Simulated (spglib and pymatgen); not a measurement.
```cif
data_InRh
_chemical_formula_sum 'In1 Rh1'
_space_group_name_H-M_alt 'Pm-3m'
_space_group_IT_number 221
_space_group_name_Hall '-P 4 2 3'
_cell_length_a 3.20968
_cell_length_b 3.20968
_cell_length_c 3.20968
_cell_angle_alpha 90.000
_cell_angle_beta 90.000
_cell_angle_gamma 90.000
loop_
_atom_site_label
_atom_site_type_symbol
_atom_site_symmetry_multiplicity
_atom_site_Wyckoff_symbol
_atom_site_fract_x
_atom_site_fract_y
_atom_site_fract_z
_atom_site_occupancy
In1 In 1 a 0.00000 0.00000 0.00000 1
Rh1 Rh 1 b 0.50000 0.50000 0.50000 1
```

Task: How many optical modes are there at Γ, of which symmetry, and which show in IR and Raman spectra?

Result: Point group m-3m, 2 atoms in the primitive cell, 6 modes. Γ = 2T1u. Acoustic: T1u. IR active: T1u. Raman active: none. Silent: none. (Labels as in phonopy's character tables, standard setting.)

Coordinates from mp-899 of the Materials Project (computed, not measured). Worked out with spglib and pymatgen to 0.01 Å.
